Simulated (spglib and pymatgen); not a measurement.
Simulated powder pattern, Cu Kα, λ = 1.54184 Å (kinematic, ideal powder, no thermal factors, no anomalous dispersion; the 14 strongest lines at most, above 1 %, up to 2θ = 90°):

| 2θ (°) | I/Imax (%) |
|---|---|
| 17.44 | 5.0 |
| 28.29 | 5.9 |
| 35.29 | 20 |
| 36.19 | 100 |
| 42.04 | 7.7 |
| 45.09 | 31 |
| 47.99 | 6.1 |
| 58.52 | 19 |
| 59.14 | 4.6 |
| 63.34 | 4.6 |
| 63.93 | 9.8 |
| 65.68 | 10 |
| 76.81 | 8.9 |
| 77.35 | 27 |

Q: Which structure gives this pattern?
A. NdGa3Pt, I-4m2 (No. 119), a = b = 4.1859 Å, c = 10.7769 Å, α = β = γ = 90.00°
B. NdSiPt3, P4mm (No. 99), a = b = 4.0976 Å, c = 5.4522 Å, α = β = γ = 90.00°
C. NdBPt3, P4mm (No. 99), a = b = 4.0211 Å, c = 5.0864 Å, α = β = γ = 90.00°
D. NdInPt4, F-43m (No. 216), a = b = c = 7.6607 Å, α = β = γ = 90.00°

A: C, NdBPt3, P4mm (No. 99), a = b = 4.0211 Å, c = 5.0864 Å, α = β = γ = 90.00°

Other candidates: NdGa3Pt, DFT-relaxed, Materials Project mp-1220160; NdSiPt3, DFT-relaxed, Materials Project mp-1206778; NdInPt4, DFT-relaxed, Materials Project mp-1071890.

Structure: Materials Project mp-11597, relaxed with DFT. Analysis: spglib and pymatgen, 0.01 Å.
